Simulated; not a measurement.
Potential energy curve for NaH, singlet.

RKS-PBE = restricted PBE/cc-pVQZ run with an electronic-structure code; UKS-PBE = unrestricted PBE/cc-pVQZ; UKS-B3LYP = unrestricted B3LYP/cc-pVQZ; FCI = full CI/cc-pVQZ, frozen core.

Energies relative to the lowest point of each curve near equilibrium, in kJ/mol; the last columns give the error against full CI:

| R / Å | RKS-PBE | UKS-PBE | UKS-B3LYP | FCI | RKS-PBE − FCI | UKS-PBE − FCI | UKS-B3LYP − FCI |
|---|---|---|---|---|---|---|---|
| 1.42 | 89.4 | 89.4 | 87.9 | 103.0 | -13.6 | -13.6 | -15.1 |
| 1.51 | 52.1 | 52.1 | 50.6 | 61.8 | -9.6 | -9.6 | -11.2 |
| 1.63 | 21.0 | 21.0 | 19.7 | 26.7 | -5.7 | -5.7 | -7.0 |
| 1.69 | 11.6 | 11.6 | 10.5 | 15.7 | -4.1 | -4.1 | -5.2 |
| 1.77 | 3.8 | 3.8 | 3.1 | 6.1 | -2.3 | -2.3 | -3.0 |
| 1.80 | 2.1 | 2.1 | 1.6 | 3.8 | -1.7 | -1.7 | -2.2 |
| 1.89 | 0.0 | 0.0 | 0.0 | 0.1 | -0.1 | -0.1 | -0.1 |
| 1.95 | 0.7 | 0.7 | 1.0 | 0.0 | 0.7 | 0.7 | 1.0 |
| 2.02 | 3.0 | 3.0 | 3.9 | 1.7 | 1.4 | 1.4 | 2.2 |
| 2.05 | 4.5 | 4.5 | 5.6 | 2.9 | 1.6 | 1.6 | 2.7 |
| 2.23 | 17.5 | 17.5 | 19.9 | 14.9 | 2.7 | 2.7 | 5.1 |
| 2.37 | 30.8 | 30.8 | 34.3 | 27.8 | 3.0 | 3.0 | 6.6 |
| 2.56 | 50.8 | 50.8 | 55.9 | 47.7 | 3.2 | 3.2 | 8.2 |
| 2.86 | 83.0 | 83.0 | 90.4 | 80.2 | 2.9 | 2.9 | 10.2 |
| 3.12 | 109.1 | 107.6 | 114.7 | 106.4 | 2.7 | 1.2 | 8.3 |
| 3.45 | 138.0 | 130.9 | 137.6 | 134.6 | 3.4 | -3.7 | 3.0 |
| 3.78 | 162.0 | 147.3 | 153.8 | 155.8 | 6.2 | -8.5 | -2.1 |
| 4.21 | 186.7 | 161.5 | 167.8 | 172.8 | 13.9 | -11.3 | -5.0 |
| 4.64 | 205.0 | 170.1 | 176.7 | 180.9 | 24.1 | -10.8 | -4.2 |
| 5.18 | 221.3 | 176.2 | 183.4 | 184.9 | 36.3 | -8.7 | -1.5 |
| 5.63 | 230.6 | 177.2 | 186.7 | 186.1 | 44.5 | -8.9 | 0.6 |
| 6.67 | 243.4 | 177.3 | 189.7 | 186.8 | 56.7 | -9.5 | 2.9 |
| 7.55 | 249.0 | 177.3 | 189.8 | 186.9 | 62.1 | -9.5 | 3.0 |

RKS-PBE is furthest from FCI at 7.55 (62.1 kJ/mol, above); its mean absolute error over the points is 13.1 kJ/mol.

UKS-PBE is furthest from FCI at 1.42 (-13.6 kJ/mol, below); its mean absolute error over the points is 5.4 kJ/mol.

UKS-B3LYP is furthest from FCI at 1.42 (-15.1 kJ/mol, below); its mean absolute error over the points is 4.8 kJ/mol.

The restricted form behind RKS-PBE keeps the bonding electrons paired and can't separate into open-shell fragments. The unrestricted determinant behind UKS-PBE is spin-contaminated at 3.12 to 7.55 Å (<S²> up to 1.0, against 0.00 for a pure singlet). The unrestricted determinant behind UKS-B3LYP is spin-contaminated at 2.86 to 7.55 Å (<S²> up to 1.0, against 0.00 for a pure singlet).
